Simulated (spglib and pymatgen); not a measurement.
Space group P4₂/mnm (No. 136); a = b = 4.976 Å, c = 3.428 Å, α = β = γ = 90.00°

```json
[
 {"atom": "Pd", "site": "2a", "symmetry": "m.mm", "x": "0.0000", "y": "0.0000", "z": "0.0000"},
 {"atom": "F", "site": "4f", "symmetry": "m.2m", "x": "0.3075", "y": "0.3075", "z": "0.0000"}
]
```

Question: Expand the sites to the full conventional cell.

Answer: 6 atoms, in fractional coordinates:

```csv
atom,x,y,z
Pd,0.0000,0.0000,0.0000
Pd,0.5000,0.5000,0.5000
F,0.1925,0.8075,0.5000
F,0.3075,0.3075,0.0000
F,0.6925,0.6925,0.0000
F,0.8075,0.1925,0.5000
```

The structure is the DFT-relaxed one (GGA, GGA+U or r2SCAN) of Materials Project entry mp-1058. (spglib and pymatgen; tolerance 0.01 Å.)
